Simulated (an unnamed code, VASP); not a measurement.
# H2C7 (armchair C ribbon N=7 H edges): VASP beside the unnamed code, part 2 of 2

Aim: how closely do two programs agree when they are given the same cell, functional and k mesh? The cell is taken from a series of runs on this material, whose earlier steps may have relaxed, scaled, displaced or heated it; both programs get it as it stands.

VASP 6.6.1 and the unnamed code.

So far: Set-up; VASP: single point, PBE.

### 3. The unnamed code: single point, PBE

Level of this step: the unnamed code beside VASP: Kohn-Sham DFT, plane waves, PBE (unnamed code).

The unnamed code runs on its default PAW (the set named soft_2) files.

The same cell, functional, mesh and smearing now go to the unnamed code.

Contents of input.yaml:

```yaml
crystal:
  lattice:
    - [16.232, 0.0, 0.0]
    - [0.0, 7.0, 0.0]
    - [0.0, 0.0, 4.2998212299]
  atoms:
    - { symbol: C, position: [0.27384413, 0.5, 0.007367056] }
    - { symbol: C, position: [0.423835595, 0.5, 0.999743275] }
    - { symbol: C, position: [0.576164405, 0.5, 0.999743275] }
    - { symbol: C, position: [0.72615587, 0.5, 0.007367056] }
    - { symbol: C, position: [0.27384413, 0.5, 0.325966277] }
    - { symbol: C, position: [0.423835595, 0.5, 0.333590058] }
    - { symbol: C, position: [0.576164405, 0.5, 0.333590058] }
    - { symbol: C, position: [0.72615587, 0.5, 0.325966277] }
    - { symbol: H, position: [0.214810776, 0.5, 0.445613735] }
    - { symbol: H, position: [0.785189224, 0.5, 0.445613735] }
    - { symbol: C, position: [0.348109842, 0.5, 0.499145141] }
    - { symbol: C, position: [0.5, 0.5, 0.501346888] }
    - { symbol: C, position: [0.651890158, 0.5, 0.499145141] }
    - { symbol: C, position: [0.348109842, 0.5, 0.834188193] }
    - { symbol: C, position: [0.5, 0.5, 0.831986445] }
    - { symbol: C, position: [0.651890158, 0.5, 0.834188193] }
    - { symbol: H, position: [0.214810776, 0.5, 0.887719598] }
    - { symbol: H, position: [0.785189224, 0.5, 0.887719598] }
kpoints:
  mp_grid: { grid: [1, 1, 19] }
scf:
  occupations: { method: fermi_dirac, width: 0.05 }
hamiltonian:
  xc: pbe
output:
  transmission:
    e_range: [-1.26, 1.26]
    de: 0.035
    kmesh: [1, 1]
    reduced_basis: true
    leads: [[0, 0]]
basis:
  ecutwfc: "350 eV"
```

Started as:

```
dft run input.yaml --threads 4 --pin off --max-ram 16384MiB --backend cpu --events-out ev --progress --plain --runs-dir out
```

Numbers of over 12 decimals in the logs are rounded to 6 here.

The log of the run:

```text
Warning: basis.ecutwfc = 350 eV is below the records' recommended 420 eV, and the density's cutoff is lower with it unless basis.ecutrho_ratio is high enough to keep the records' density cutoff: compare with a run at a higher cutoff
Engine: dft, aarch64-unknown-linux-gnu
Pseudopotentials: kind: paw
Pseudopotential: C, paw, valence charge 4, recommended cutoff 420 eV (normal), C.paw
Pseudopotential: H, paw, valence charge 1, recommended cutoff 420 eV (normal), H.paw
Functional definition: PBE
  parameter kappa = 0.804
  parameter beta = 0.066725
  exchange = pbe_x(kappa = kappa, mu = beta*pi^2/3)
  correlation = pbe_c(beta = beta)
Crystal: 18 atoms, lattice volume = 488.563 Å³
Basis set: ecut = 350 eV, 7297 PW (Γ)
Bands: 48, of which v1, the nominal top of the filled ones, is band 30 counted from 1 (29 counted from 0)
Symmetry: 8 space group operations
Space group: Pmmm (ITA 47), of the structure as read, at distance tolerance 7.9e-5 Å
k-points: 10 of 19
Non-local potential: C, projectors of the file, l = 0: 2, l = 1: 2, l = 2: 1
Non-local potential: H, projectors of the file, l = 0: 2, l = 1: 1
PAW form: soft (Blöchl's): semilocal exchange-correlation on the pseudo side does not see the compensation charge
PAW one-centre angular grid: C, 110 points (default); XC on 64 Gauss nodes
PAW one-centre angular grid: H, 110 points (default); XC on 64 Gauss nodes
Initial density: superposition of atomic densities (neutral atoms: chi_scale 0, normalization atom), corrected by the library's trained network
Initial wavefunctions: pseudopotential atomic-orbital guess
Functional: x = pbe(κ = 0.804, μ = 0.219515), c = pbe(β = 0.066725)
SCF iter   1: F=—  HF=-3576.031823 eV  |F-HF|=—  |Δ(HF+E_count)|=         —  Δρ=2.88e-3  dr2=1.09e-1  ethr=1.77e-3  ⟨swp⟩=9.2  Hψ=2792  notcnv=0  defer=84
preconditioner: auto → Resta (q_TF=auto, 1.924 Å⁻¹)  ε∞=1.9  [insulator: Δε(μ)=1.569 eV  Ē_g=14.082 eV  σ=0.050 eV  W_gap=1.00  n_scr=66 (ndim 8)  ℏωp=13.0 eV  f_vac=0.629  D(μ)=0.00/eV (n_scr^D=0)  ε∞_Penn≈1.9  vacuum switching on, ρ_ref=1.4e-2 e/Å³]
SCF iter   2: F=—  HF=-3576.017762 eV  |F-HF|=—  |Δ(HF+E_count)|=   1.41e-2  Δρ=2.12e-3  dr2=3.51e-2  ethr=1.81e-4  ⟨swp⟩=2.6  Hψ=805  notcnv=0  defer=108
SCF iter   3: F=—  HF=-3576.013148 eV  |F-HF|=—  |Δ(HF+E_count)|=   4.61e-3  Δρ=1.04e-3  dr2=4.41e-3  ethr=5.84e-5  ⟨swp⟩=2.0  Hψ=634  notcnv=0  defer=108
SCF iter   4: F=—  HF=-3576.014590 eV  |F-HF|=—  |Δ(HF+E_count)|=   1.44e-3  Δρ=3.32e-4  dr2=4.91e-4  ethr=7.35e-6  ⟨swp⟩=2.8  Hψ=716  notcnv=0  defer=108
SCF iter   5: F=—  HF=-3576.014964 eV  |F-HF|=—  |Δ(HF+E_count)|=   3.74e-4  Δρ=7.68e-5  dr2=2.19e-5  ethr=8.18e-7  ⟨swp⟩=2.0  Hψ=678  notcnv=0  defer=108
SCF iter   6: F=—  HF=-3576.014915 eV  |F-HF|=—  |Δ(HF+E_count)|=   4.85e-5  Δρ=2.44e-5  dr2=1.97e-6  ethr=3.64e-8  ⟨swp⟩=2.0  Hψ=781  notcnv=0  defer=108
SCF iter   7: F=-3576.014916 eV  HF=-3576.014916 eV  |F-HF|=5.52e-8  |Δ(HF+E_count)|=   8.37e-7  Δρ=4.19e-6  dr2=5.66e-8  ethr=1.67e-10  ⟨swp⟩=20.1  Hψ=3468  notcnv=0
SCF 1 converged in 7 iterations: F = -3576.014916 eV  dr2 = 5.66e-8
  greatest PAW one-centre occupation: 0.676 electrons in one spin orbital (limit 2), on the C atom at site 7 (counted from 0), in its partial waves of l = 0
transmission: 8 of 8 steps passed
Second SCF, for the conductance: iteration 1, dr2 1.135e-7 eV
Second SCF, for the conductance: iteration 2, dr2 3.181e-8 eV
Second SCF, for the conductance: iteration 3, dr2 7.435e-9 eV
transmission: 8 of 8 steps passed
SCF converged after 7 iterations
Free energy (F): -3576.014916 eV
Harris-Foulkes:  -3576.014916 eV  (|F-HF|=5.52e-8)
Internal energy: -3576.014916 eV  (E = F + TS)
E sigma→0 (E₀):  -3576.014916 eV
Entropy (-TS):   -0.000000 eV (-0.000 meV/atom)
Fermi energy:    -0.948590 eV
--- Per-component energies (eV) ---
  E_band       = -589.009491
  E_kinetic    = 1325.577265
  E_local      = -11630.210336  (includes V_loc(G=0)·N_el)
  E_nonlocal   = 385.890846
  E_hartree    = 5151.630970
  E_xc         = -707.005742
  E_vxc        = -876.802388  (∫ρ·V_xc dr)
  E_paw        = -1391.929734  (= ΣΔE_a)
  E_vpaw       = -96.715087  (= ΣTr[D̂ρ^β])
  E_aug_tail   = -0.008195  (compensation charges beyond the density's cutoff)
  E_ewald      = 3290.040010
  E_smearing   = -0.000000  (= −TS)
  E_closure    = -0.000000  (closes the sum)
  Σ components = -3576.014916   (vs F -3576.014916, Δ=0.00e0)
--- Band table (eV; the first three rows and the last of 10) ---
  k-point 0: bands = [... 26 lower, -3.7470, -2.9388, -1.9093, -1.7297, -0.1568, -0.0737, 0.6190, 1.7102, ... 14 higher]
  k-point 1: bands = [... 26 lower, -3.7390, -3.0465, -2.0576, -1.7967, -0.1036, 0.0798, 0.7483, 1.7317, ... 14 higher]
  k-point 2: bands = [... 26 lower, -3.7161, -3.3335, -2.4071, -1.9750, 0.0358, 0.4450, 1.0949, 1.7963, ... 14 higher]
  k-point 9: bands = [... 26 lower, -5.3418, -4.4317, -4.0308, -3.3817, 0.8996, 1.8327, 2.2313, 3.4252, ... 14 higher]
--- Transmission ---
  basis      : 825 plane waves across, 8 finite elements along
  points     : 1, standing for a mesh of 1 x 1
  filling    : by a second SCF (3 iterations) under fermi_dirac of width 0.025852 eV on a mesh of 1 x 1 x 31, whose Fermi level is -0.945019 eV
  energies   : 73 from -1.260000 to 1.260000 eV about the Fermi level, 0.035000 eV apart; the leads are filled to 0.000000 eV, and channels, transmission and decay are at 0.000000 eV
  crystal 0  : C14H4, at the sites [0, 0], period 4.2998 Å: whole cells are its period
    offset         : up to 0.0000 Å between an atom of the period and one for which it stands
    filled         : 7.5 meV over the level at which it is neutral
    channels       : 0.000000e0 a spin
    conductance    : 9.2080e0 S/m² at 300 K; may be off by some 0.0 % by where its bands' edges are placed, 2.8 % from the distance to neutral
    slowest decay  : 0.1278 /Å at (0.0000, 0.0000)
```

Wall time 24 min (4 threads of Arm Neoverse V1, shared host); peak memory 6 GiB.

### 4. Side by side

Known differences besides the potentials themselves: the cutoff is 350 eV in the unnamed code and 520 eV in VASP; the unnamed code's log warns that its cutoff lies below the recommended one. Total energies have different zeros and are not compared.

Both answers:

```
              quantity  unnamed  VASP  difference
gap on the k mesh (eV)   1.573  1.572       0.000
```

A gap on the mesh is an upper bound, since the band edges may lie between its points.

### 5. Outcome

* difference in gap on the k mesh (single point, PBE): 5.0e-4 eV

In words: The difference in gap on the k mesh is 5.0e-4 eV (single point, PBE), within the 0.08 eV picked in this series as the mark of a large difference. Such differences can come from data sets, numerical settings and the points named under the comparisons, not from the functional's error against experiment.

[Lines on the potential files, build, host, timing and source positions are cut from VASP's logs without a mark.]

[Logs are printed without paths, hosts, clocks, repeated set-up lines and the standing remarks that a program may print on its own settings, such as how far it seeks lower states.]

[Hosts, paths, dates, database ids (printed as entryN), source tags and the programs' standing remarks are cut or masked in the printed files.]

[VASP runs that did not converge can be left out without a line of their own.]
